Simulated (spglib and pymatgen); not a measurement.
```
CELL_PARAMETERS angstrom
      1.66963     0.96396     8.20746
     -1.66963     0.96396     8.20746
      0.00000    -1.92793     8.20746
ATOMIC_POSITIONS crystal
  In 0.00000 0.00000 0.00000
  In 0.77802 0.77802 0.77802
  In 0.22198 0.22198 0.22198
```

Give the reciprocal lattice vectors (with 2π) and the volume of the Brillouin zone.

rows in 1/Å:
```
 1.8816   1.0863   0.2552
-1.8816   1.0863   0.2552
 0.0000  -2.1727   0.2552
```

Zone volume 3.130 Å⁻³.

How many irreducible k-points remain of a Γ-centred 11×11×11 mesh, with time reversal?

146 of 1331.

Give a standard band path and its points in this reciprocal basis.

Several could match; the one computed here: the path of Hinuma et al. (seekpath, lattice type hR1): Γ–T, T–H_2, H_0–L, L–Γ, Γ–S_0, S_2–F, F–Γ.

```csv
point,k1,k2,k3
Γ,0.0000,0.0000,0.0000
T,0.5000,0.5000,0.5000
H_2,0.8241,0.1759,0.5000
H_0,0.5000,-0.1759,0.1759
L,0.5000,0.0000,0.0000
S_0,0.3379,-0.3379,0.0000
S_2,0.6621,0.0000,0.3379
F,0.5000,0.0000,0.5000
```

Structure: Materials Project mp-1184502, relaxed with DFT. Analysis: spglib and pymatgen, 0.01 Å.
